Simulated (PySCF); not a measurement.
Gas-phase reaction: CH3Si(OH)3 + H3SiOCH3 → 3 H2O + C2H5OH + 2 Si

Method: PySCF energies plus ideal-gas RRHO corrections (1 bar). S°(298 K) at PBE0/def2-TZVP differs from the NASA 1993 table for C2H5OH (-11 J/mol/K); whether the harmonic model or the table's entry is off was not settled. † marks an energy on the PBE0/def2-TZVP geometry and frequencies; other levels use their own. MP2 freezes the core. Open shells (unrestricted): Si (multiplicity 3, electronic degeneracy 9); the rest are closed-shell singlets. Spin-orbit splitting is ignored; it lowers the true energy and changes the entropy of Si. No R ln 2 is added for the mirror-image form of CH3Si(OH)3, C2H5OH. CH3Si(OH)3: computed as isolated molecules; such fragments, hydroxides, amides, oligomers or adducts are transient or little studied in the gas. MP2 isn't extrapolated to the basis-set limit; its ΔH°(298 K) is 1182.7 kJ in def2-SVP and 1262.0 kJ in def2-TZVPP. The harmonic model lacks anharmonicity and excited electronic states, which grow with temperature; levels with a mode under 35 cm⁻¹ are left out. Internal rotation in CH3Si(OH)3, H3SiOCH3, C2H5OH is treated as a harmonic vibration of one conformer, which makes the entropy rough.

ΔH° and ΔS° at 298 K: BLYP/def2-TZVP† 1195 kJ, 522 J/K; MP2/def2-TZVPP† 1262 kJ, 522 J/K; PBE/def2-SVP 1223 kJ, 514 J/K.

**Question.** With the heat capacities included, give log10 K (1 bar) at 500, 600, 800, 2000, 2500 K from BLYP/def2-TZVP†, MP2/def2-TZVPP†, PBE/def2-SVP.

**Answer.** 
```
T (K)  BLYP/def2-TZVP†  MP2/def2-TZVPP†  PBE/def2-SVP
-----  ---------------  ---------------  ------------
500              -97.6           -104.6        -100.9
600              -76.8            -82.7         -79.7
800              -51.0            -55.4         -53.3
2000              -5.5             -7.3          -6.8
2500               0.3             -1.1          -0.8
```
